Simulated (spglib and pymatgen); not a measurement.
The cell below is in an arbitrary setting: basis, origin, orientation and order of atoms are not standard.

```xyz
12
Lattice="0.2460 -1.8931 -4.5519 4.7651 0.7022 -4.6143 3.2391 -3.8302 -1.1452" Properties=species:S:1:pos:R:3 pbc="T T T"
Li     2.3412    -2.6864    -5.3329
Li     4.0486    -0.5644    -4.4420
Li     5.1528    -2.2131    -6.2861
Li     6.3433    -4.2504    -8.2126
Mo     4.3685    -4.6065    -4.7887
Mo     3.3070    -2.7033    -2.4703
O      5.4745    -4.4133    -6.4281
O      4.1787    -2.6515    -4.4354
O      3.0249    -0.7499    -2.6364
O      1.4114    -2.7298    -3.4774
O      6.9660    -2.1944    -5.4453
O      0.2576    -0.8281    -1.6784
```

### Question
Find the space group, the conventional cell and the occupied Wyckoff positions.

### Answer
Triclinic, point group -1, Pearson symbol aP12; the primitive cell holds 12 atoms. Sites, in one of the equivalent choices of origin:

Space group P-1 (No. 2); a = 4.9312 Å, b = 4.9360 Å, c = 5.2117 Å, α = 82.14°, β = 71.19°, γ = 62.86°

```
atom  site  symmetry       x       y       z
----  ----  --------  ------  ------  ------
Li      2i         1  0.1409  0.1922  0.0121
Li      1e        -1  0.5000  0.5000  0.0000
Li      1g        -1  0.0000  0.5000  0.5000
Mo      2i         1  0.6426  0.1387  0.5033
O       2i         1  0.0642  0.8565  0.2712
O       2i         1  0.2757  0.4939  0.7237
O       2i         1  0.4121  0.1769  0.2329
```

The structure is the DFT-relaxed one (GGA, GGA+U or r2SCAN) of Materials Project entry mp-694855. Worked out with spglib and pymatgen to 0.01 Å.
